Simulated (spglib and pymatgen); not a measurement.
Total pair distribution g(r) of the ideal crystal, all pairs weighted alike, broadened by a Gaussian of σ = 0.08 Å:

```json
[
 {"r (Å)": "2.1", "g(r)": "0.00"},
 {"r (Å)": "2.2", "g(r)": "0.26"},
 {"r (Å)": "2.3", "g(r)": "2.92"},
 {"r (Å)": "2.4", "g(r)": "7.01"},
 {"r (Å)": "2.5", "g(r)": "3.54"},
 {"r (Å)": "2.6", "g(r)": "0.38"},
 {"r (Å)": "2.7", "g(r)": "0.01"},
 {"r (Å)": "2.8", "g(r)": "0.00"},
 {"r (Å)": "2.9", "g(r)": "0.03"},
 {"r (Å)": "3.0", "g(r)": "0.73"},
 {"r (Å)": "3.1", "g(r)": "4.40"},
 {"r (Å)": "3.2", "g(r)": "6.27"},
 {"r (Å)": "3.3", "g(r)": "1.99"},
 {"r (Å)": "3.4", "g(r)": "0.14"},
 {"r (Å)": "3.5", "g(r)": "0.00"},
 {"r (Å)": "3.6", "g(r)": "0.01"},
 {"r (Å)": "3.7", "g(r)": "0.26"},
 {"r (Å)": "3.8", "g(r)": "1.10"},
 {"r (Å)": "3.9", "g(r)": "2.10"},
 {"r (Å)": "4.0", "g(r)": "2.66"},
 {"r (Å)": "4.1", "g(r)": "1.01"},
 {"r (Å)": "4.2", "g(r)": "0.10"},
 {"r (Å)": "4.3", "g(r)": "0.31"},
 {"r (Å)": "4.4", "g(r)": "1.60"},
 {"r (Å)": "4.5", "g(r)": "1.77"},
 {"r (Å)": "4.6", "g(r)": "0.41"},
 {"r (Å)": "4.7", "g(r)": "0.03"},
 {"r (Å)": "4.8", "g(r)": "0.17"},
 {"r (Å)": "4.9", "g(r)": "0.88"},
 {"r (Å)": "5.0", "g(r)": "2.21"},
 {"r (Å)": "5.1", "g(r)": "3.38"},
 {"r (Å)": "5.2", "g(r)": "1.55"},
 {"r (Å)": "5.3", "g(r)": "0.22"},
 {"r (Å)": "5.4", "g(r)": "0.77"},
 {"r (Å)": "5.5", "g(r)": "2.00"},
 {"r (Å)": "5.6", "g(r)": "1.09"},
 {"r (Å)": "5.7", "g(r)": "0.37"},
 {"r (Å)": "5.8", "g(r)": "1.61"},
 {"r (Å)": "5.9", "g(r)": "2.47"},
 {"r (Å)": "6.0", "g(r)": "0.91"}
]
```

**Question.** To which candidate does the pair distribution belong?
A) Ag2S, Cmc2₁ (No. 36), a = 4.7801 Å, b = 7.0640 Å, c = 7.5894 Å, α = β = γ = 90.00°
B) WS2, P-3m1 (No. 164), a = b = 3.1831 Å, c = 35.1806 Å, α = β = 90.00°, γ = 120.00°
C) WO3, Cmcm (No. 63), a = 5.4782 Å, b = 5.4815 Å, c = 7.6976 Å, α = β = γ = 90.00°
D) WO3, Pmma (No. 51), a = 7.7203 Å, b = 3.8597 Å, c = 3.8668 Å, α = β = γ = 90.00°

**Answer.** B, WS2, P-3m1 (No. 164), a = b = 3.1831 Å, c = 35.1806 Å, α = β = 90.00°, γ = 120.00°

Other candidates: Ag2S, DFT-relaxed, Materials Project mp-32669; WO3, DFT-relaxed, Materials Project mp-715923; WO3, DFT-relaxed, Materials Project mp-2383052.

Coordinates from mp-1028441 of the Materials Project (computed, not measured). By spglib and pymatgen, symprec 0.01 Å.
